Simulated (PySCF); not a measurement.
The group X on allenyl-X is varied. Isolated molecules, 0 K electronic values unless said otherwise. One relaxed conformer stands for each flexible species; it need not be the lowest. Strings in code marks are SMILES.

Computed with PBE-D3(BJ)/def2-TZVP // PBE0-D3(BJ)/def2-TZVP run with PySCF 2.14.0. Excitations are Tamm–Dancoff values on a coarser integration grid. The basis has no diffuse functions, so Rydberg states are missing or too high.

```tsv
species	S1 excitation (TDA) (eV)	HOMO–LUMO gap (eV)	HOMO (eV)
X = methyl (`C=C=CC`)	5.52	5.43	-6.05
X = bromo (`C=C=CBr`)	4.28	4.09	-6.11
X = hydroxy (`C=C=CO`)	4.21	4.08	-5.40
X = amino (`C=C=CN`)	4.10	3.98	-4.83
X = formyl (`C=C=CC=O`)	3.45	3.25	-5.92
X = silyl (`C=C=C[SiH3]`)	5.35	5.22	-6.40
X = methylthio (`C=C=CSC`)	3.96	3.84	-4.99
X = vinyl	4.95	4.07	-5.69
X = boryl (`C(=C)=CB`)	3.90	3.81	-6.70
X = hydroxymethyl (`C=C=CCO`)	5.42	5.27	-6.16
X = germyl	5.44	5.32	-6.31
X = fluoromethyl (`C=C=CCF`)	5.73	5.61	-6.67
```
